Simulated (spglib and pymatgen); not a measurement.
Simulated powder pattern, Cu Kα, λ = 1.54184 Å (kinematic, ideal powder, no thermal factors, no anomalous dispersion; the 14 strongest lines at most, above 1 %, up to 2θ = 90°):

```
2θ (°)  I/Imax (%)
------  ----------
21.47           22
30.51          100
30.54           49
30.55           50
30.56           99
43.71           29
43.74           56
54.23           23
54.27           41
54.31           20
54.33           34
63.50           16
63.62           16
72.17           17
```

Question: Pick the candidate that matches the pattern.
A. Sr2LuBiO6, P2₁/c (No. 14), a = 5.9067 Å, b = 6.0073 Å, c = 10.2676 Å, α = γ = 90.00°, β = 125.02°
B. Sr2LuNbO6, P2₁/c (No. 14), a = 5.8540 Å, b = 5.8525 Å, c = 10.1307 Å, α = γ = 90.00°, β = 125.15°
C. Sr2TmNbO6, Pnn2 (No. 34), a = 5.9395 Å, b = 8.3554 Å, c = 5.9063 Å, α = β = γ = 90.00°
D. Sr2NbFeO6, Fm-3m (No. 225), a = b = c = 8.0470 Å, α = β = γ = 90.00°

Answer: B, Sr2LuNbO6, P2₁/c (No. 14), a = 5.8540 Å, b = 5.8525 Å, c = 10.1307 Å, α = γ = 90.00°, β = 125.15°

Other candidates: Sr2NbFeO6, DFT-relaxed, Materials Project mp-1218741; Sr2LuBiO6, DFT-relaxed, Materials Project mp-23100; Sr2TmNbO6, DFT-relaxed, Materials Project mp-557387.

Structure: Materials Project mp-1188959, relaxed with DFT. (spglib and pymatgen; tolerance 0.01 Å.)
